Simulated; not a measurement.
# GeN (built on the sites of a database entry of GeP): following an unstable mode, part 3 of 3

Aim: this structure of GeN (built on the sites of a database entry of GeP) is to be tested for unstable modes, and one is followed downhill.

DFT PBEsol, scalar-relativistic, plane waves, PAW.

So far. Step 5 (Energy along the mode, all amplitudes (two of the runs …): The lowest of the steps tried is at 0.22 Å, 26.8 meV/atom below the parent; the bottom of the well need not coincide with a step. Step 7 (The new phase in its own primitive cell): The largest force component left is 0.081 meV/Å and the pressure is -0.002 GPa, within the tolerances set. The cell now holds 12.77 Å³/atom. The relaxed cell has a = 5.197, c = 7.564 Å (conventional setting).

The structure was built from a prototype and need not be the compound's stable phase.

## (8) Modes of the new phase, k-mesh 8×8×8

A relaxed structure may still be a saddle point, so its zone-centre modes are computed. No field response is asked, since the mesh shows no gap.

The input, input.yaml:

```yaml
crystal:
  lattice:
    - [-2.5982660726, 2.5982660726, 3.7820015854]
    - [2.5982660726, -2.5982660726, 3.7820015854]
    - [2.5982660726, 2.5982660726, -3.7820015854]
  atoms:
    - { symbol: Ge, position: [0.25, 0.75, 0.5] }
    - { symbol: Ge, position: [0.75, 0.25, 0.5] }
    - { symbol: Ge, position: [0.5, 0.5, 0.0] }
    - { symbol: Ge, position: [0.0, 0.0, 0.0] }
    - { symbol: "N", position: [0.9287407072, 0.9287407072, 0.576806435] }
    - { symbol: "N", position: [0.3519342723, 0.3519342723, 0.423193565] }
    - { symbol: "N", position: [0.0712592928, 0.6480657277, 0.0] }
    - { symbol: "N", position: [0.6480657277, 0.0712592928, 0.0] }
kpoints:
  mp_grid: { grid: [8, 8, 8] }
hamiltonian:
  xc: pbesol
scf:
  occupations: { method: methfessel_paxton, width: 0.15 }
output:
  eigenvalues: true
phonons:
  method: dfpt
```

Launch:

```
$ dft run input.yaml --threads 4 --pin off --max-ram 7168MiB --backend cpu --events-out ev --progress --plain --runs-dir out
```

Numbers of over 12 decimals in the logs are rounded to 6 here.

The log of the run:

```text
[...]
Crystal: 8 atoms, lattice volume = 102.129 Å³
Basis set: ecut = 420 eV, 1989 PW (Γ), exchange–correlation on 72×72×72 points (8 copies of the dense FFT grid, shifted against one another)
Bands: 46, of which v1, the nominal top of the filled ones, is band 38 counted from 1 (37 counted from 0)
Symmetry: 8 space group operations
k-points: 260 of 512 (irreducible under 1 space group operation, time reversal used)
[...]
SCF iter   1: F=—  HF=-18524.722925 eV  |F-HF|=—  |Δ(HF+E_count)|=         —  Δρ=1.12e-2  dr2=1.19e-1  ethr=1.77e-3  ⟨swp⟩=5.4  Hψ=43553  notcnv=0
[...]
SCF iter  10: F=-18524.687840 eV  HF=-18524.687840 eV  |F-HF|=7.28e-12  |Δ(HF+E_count)|=  5.09e-11  S|Δr|=    0.00e0  Δρ=7.91e-8  dr2=5.73e-12  ethr=1.00e-12  ⟨swp⟩=8.6  Hψ=54892  notcnv=0
SCF 1 converged in 10 iterations: F = -18524.687840 eV  dr2 = 5.73e-12
[...]
DFPT response loops at Γ: preconditioner auto → Kerker (q_TF=auto, 2.597 Å⁻¹) (partly filled bands, converged f_vac=0.000); β = 1.00, the filter's whole step (`scf.mixing.beta` (0.50) is not read by the response loops under this deck's `scf.mixing.preconditioner`; to damp them name `kerker` or `kerker_dos`, under which they read `scf.mixing.beta`, and type it under 1.00, their step now; both keys bind the ground state too); Broyden in place of MSR1
SCF converged after 10 iterations
[...]
Free energy (F): -18524.687840 eV
[...]
Internal energy: -18524.692025 eV  (E = F + TS)
E sigma→0 (E₀):  -18524.688886 eV
Entropy (-TS):   0.004184 eV (0.523 meV/atom)
Fermi energy:    11.360142 eV
[...]
--- Band table (eV; the first three rows and the last of 260) ---
  k-point 0: bands = [... 34 lower, 7.9518, 8.1910, 8.4290, 8.9501, 11.0073, 14.7433, 14.7620, 14.7620, ... 4 higher]
  k-point 1: bands = [... 34 lower, 7.8259, 8.3651, 9.2297, 9.5805, 11.2112, 13.9501, 14.5887, 14.7113, ... 4 higher]
  k-point 2: bands = [... 34 lower, 7.4630, 8.0230, 9.7958, 10.6646, 11.8411, 12.2902, 14.0799, 14.2998, ... 4 higher]
  k-point 259: bands = [... 34 lower, 7.6790, 7.6790, 10.0147, 11.0639, 11.7195, 11.7195, 12.1922, 12.6084, ... 4 higher]
--- Phonons (Γ-DFPT): 8 representative perturbations + reference, on 260 of 512 k-points (Σ response iterations 31) ---
  k mesh reduced under 1 symmetry operation, with k and −k counted as one. Each operation leaves every solved perturbation unchanged. A smaller set is not used because it would not reduce the number of displacements times k-points to solve
  ASR residual: 5.257e-5 → 0.000e0 eV/Å²; symmetrization residual: 1.909e-5 eV/Å²
  ASR residual per site (eV/Å²): 1.08e-5 1.08e-5 5.26e-5 3.63e-5 2.36e-5 2.36e-5 2.36e-5 2.36e-5
  Γ frequencies (cm⁻¹): -448.64 -144.00 -144.00 -108.77 0.00 0.00 0.00 120.12 138.36 138.36 183.00 183.00 219.43 248.28 248.28 321.10 336.35 339.14 377.82 377.82 599.09 599.09 601.86 637.47
  non-analytic LO–TO correction: not included (Born effective charges unavailable; polar crystals: no LO–TO splitting at Γ)
```

The job ended after 7.4 min (4 threads of Arm Neoverse V1, shared host; peak memory 3.9 GiB).

This step gave:

* sum-rule residual before enforcement: 5.26e-5 eV/Å²
* point group: -42m
* highest optical mode at the zone centre (no LO-TO term): 637.5 cm⁻¹
* lowest optical zone-centre mode: -448.6 cm⁻¹

Patterns of degenerate modes are one choice out of their space. The modes at Γ (shares of kinetic energy by element, %) (negative means imaginary):

```
mode  frequency (cm⁻¹)  symmetry  Ge %  N %
   1            -448.6        A2     0  100
   2            -144.0         E    24   76
   3            -144.0         E    24   76
   4            -108.8        B1    70   30
   5               0.0  acoustic    84   16
   6               0.0  acoustic    84   16
   7               0.0  acoustic    84   16
   8             120.1        B2    96    4
   9             138.4         E    74   26
  10             138.4         E    74   26
  11             183.0         E    95    5
  12             183.0         E    95    5
  13             219.4        B2    87   13
  14             248.3         E    96    4
  15             248.3         E    96    4
  16             321.1        B2    24   76
  17             336.4        A1     0  100
  18             339.1        B1    30   70
  19             377.8         E    16   84
  20             377.8         E    16   84
  21             599.1         E    12   88
  22             599.1         E    12   88
  23             601.9        B2    10   90
  24             637.5        A1     0  100
```

Displacements in mode 1 (-448.6 cm⁻¹), the largest set to 1:
```
Ge1  0.00  0.00  0.00
Ge2  0.00  0.00  0.00
Ge3  0.00  0.00  0.00
Ge4  0.00  0.00  0.00
N5   1.00 -1.00  0.00
N6  -1.00  1.00  0.00
N7  -1.00 -1.00  0.00
N8   1.00  1.00  0.00
```

Displacements in mode 9 (138.4 cm⁻¹), the largest set to 1:
```
Ge1  0.00  0.47  0.00
Ge2 -0.38 -0.27  0.00
Ge3  0.94 -0.49  0.00
Ge4 -0.43  0.22  0.00
N5  -0.39  0.51  0.32
N6  -0.39  0.51 -0.32
N7   0.05 -0.34 -1.00
N8   0.05 -0.34  1.00
```

Before it was imposed, the acoustic sum rule was missed by 5.3e-5 eV/Å². Small misses are needed for a sound result but don't prove that mesh and cutoff are converged. The lowest optical mode is imaginary, 448.6i cm⁻¹, so the energy falls along it.

## (9) The phases reached

The phases reached along the modes that were followed are set side by side.

Energies are those of the first relaxation, on the mesh of the frozen mode; space group, volume and gap are those of the last relaxation. Phases, by row:

```
                    mode frozen in  space group  energy from parent (meV/atom)  volume (Å³/atom)  gap on mesh (eV)  lowest zone-centre optical mode (cm⁻¹)  largest shift (Å)
                            parent        F-43m                              0              13.2                 0                                       –                  –
q = (0.25, -0.5, -0.25), 381i cm⁻¹        I-42m                         -96.84             12.77                 0                                  -448.6              0.305
```

## (10) Outcome

* unstable mode of the parent: q = (0.25, -0.5, -0.25), 381i cm⁻¹
* depth at the lowest point sampled: 26.8 meV/atom
* largest atomic shift at that point: 0.22 Å
* space group reached (within 0.01 Å): I-42m
* energy gained over the parent (first relaxation, on the mesh of the frozen mode): 96.8 meV/atom
* volume per atom, phase reached: 12.8 Å³
* lowest optical zone-centre mode, phase reached: -449 cm⁻¹
* highest optical mode at the zone centre (no LO-TO term), phase reached: 637 cm⁻¹

Along this mode the structure falls into I-42m, 96.8 meV/atom below the parent. At the parent's cell the well is 26.84 meV/atom deep on the steps tried, with its lowest point at a shift of 0.22 Å. Relaxing atoms and cell changes the gain by +70.01 meV/atom against the lowest step (energies at zero smearing). Most of the total comes from this relaxation. The new phase still has an imaginary mode at the zone centre of its cell, so it is a saddle point on the way to a lower structure. Each path keeps the symmetry of its pattern, so a lower phase may lie along a pattern not tried. Where the functional closes the gap at Γ, the partly filled states at that one point of a Γ-centred mesh soften the zone-centre modes by up to a few per cent. With no gap, or one that is small against the smearing, the frequencies hang on the k mesh and the smearing, most of all near Kohn anomalies. The phonon runs are without spin polarisation, although the cell has an odd electron count. A phonon run warned that its eigensolver left some bands unconverged in a pass. The starting cell was built on a prototype and not taken from a measurement, so the phase need not exist.

[Logs are printed without paths, hosts, clocks, repeated set-up lines and the standing remarks that a program may print on its own settings, such as how far it seeks lower states.]

[Hosts, paths, dates, database ids (printed as entryN), source tags and the programs' standing remarks are cut or masked in the printed files.]
